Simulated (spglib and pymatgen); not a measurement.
## TiVSe$_{4}$ in P2/m

Space group P2/m (No. 10); a = 6.0614 Å, b = 3.4720 Å, c = 6.3813 Å, α = γ = 90.00°, β = 90.23°

```csv
atom,site,symmetry,x,y,z
Ti,1a,2/m,0.0000,0.0000,0.0000
V,1e,2/m,0.5000,0.5000,0.0000
Se,2m,m,0.6632,0.0000,0.2386
Se,2n,m,0.1681,0.5000,0.2427
```

### Question
Expand the sites to the full conventional cell.

### Answer
6 atoms, in fractional coordinates:

| atom | x | y | z |
|---|---|---|---|
| Ti | 0.0000 | 0.0000 | 0.0000 |
| V | 0.5000 | 0.5000 | 0.0000 |
| Se | 0.3368 | 0.0000 | 0.7614 |
| Se | 0.6632 | 0.0000 | 0.2386 |
| Se | 0.1681 | 0.5000 | 0.2427 |
| Se | 0.8319 | 0.5000 | 0.7573 |

The structure is the DFT-relaxed one (GGA, GGA+U or r2SCAN) of Materials Project entry mp-1216764. By spglib and pymatgen, symprec 0.01 Å.
